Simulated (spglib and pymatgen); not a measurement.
A powder of NaSn$_{2}$(PO$_{4}$)$_{3}$ is trigonal.

Simulated powder pattern, Cu Kα1, λ = 1.54056 Å (kinematic, ideal powder, no thermal factors, no anomalous dispersion; the 18 strongest lines at most, above 1 %, up to 2θ = 90°):

```tsv
2θ (°)	I/Imax (%)
14.06	21
19.61	80
20.27	100
23.50	53
28.35	48
31.34	70
35.10	25
35.49	39
43.09	11
45.08	18
46.03	13
48.06	26
51.53	21
55.22	12
55.49	25
60.11	13
61.15	18
66.54	9.3
```

### Question
What lattice and cell parameters give these lines?

### Answer
Centring R, a = b = 8.755 Å, c = 22.551 Å, α = β = 90.00°, γ = 120.00°. Lines: 14.06° (0 1 -1 2), 19.61° (1 0 -1 4), 20.27° (1 1 -2 0), 23.50° (1 1 -2 3), 28.35° (0 2 -2 4), 31.34° (1 1 -2 6), 35.10° (2 1 -3 4), 35.49° (3 0 -3 0), 43.09° (0 3 -3 6)+(3 0 -3 6), 45.08° (1 2 -3 8), 46.03° (1 3 -4 4), 48.06° (2 2 -4 6), 51.53° (2 1 -3 10), 55.22° (3 2 -5 4), 55.49° (4 1 -5 0), 60.11° (1 3 -4 10), 61.15° (4 1 -5 6)+(1 4 -5 6), 66.54° (1 2 -3 14). The structure behind the pattern has space group R-3c, hexagonal axes (No. 167); the lines alone need not fix it.

Coordinates from mp-22163 of the Materials Project (computed, not measured). Worked out with spglib and pymatgen to 0.01 Å.
